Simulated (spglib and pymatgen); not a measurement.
This cell was written in a non-standard basis with a shifted origin.

```xyz
15
Lattice="-4.6689 -8.0868 0.0000 0.0000 10.7824 3.9139 -4.6689 -2.6956 -3.9139" Properties=species:S:1:pos:R:3 pbc="T T T"
Mo    -3.9681     1.0385    -0.6522
Mo    -2.2546     3.6501     1.6540
Mo    -6.2210    -5.8316    -0.6522
Mo    -2.4088     0.9494     1.6540
Mo    -3.8138     3.7392    -0.6522
Mo    -4.6706     2.4334     1.6540
S     -4.6967    -0.0208     1.4795
S     -1.8558    -0.2113    -0.4777
S     -6.1949    -3.3774    -0.4777
S     -4.9393    -0.5417    -2.4344
S     -5.9523     2.5347    -0.4777
S     -7.7802    -5.7425    -2.4686
S     -7.7802    -0.3513    -0.4435
S     -4.3669     4.8998     1.4795
Tl    -3.1113    -3.0469    -1.4561
```

Question: Reduce this cell to its standard setting and name the space group.

Answer: Trigonal, point group -3, Pearson symbol hR15; the primitive cell holds 15 atoms. Sites, in one of the equivalent choices of origin:

Space group R-3, hexagonal axes (No. 148); a = b = 9.338 Å, c = 11.742 Å, α = β = 90.00°, γ = 120.00°

```csv
atom,site,symmetry,x,y,z
Tl,3a,-3.,0.0000,0.0000,0.0000
Mo,18f,1,0.0110,0.1725,0.4018
S,6c,3.,0.0000,0.0000,0.2471
S,18f,1,0.0173,0.3742,0.2500
```

The structure is the DFT-relaxed one (GGA, GGA+U or r2SCAN) of Materials Project entry mp-1103859. (spglib and pymatgen; tolerance 0.01 Å.)
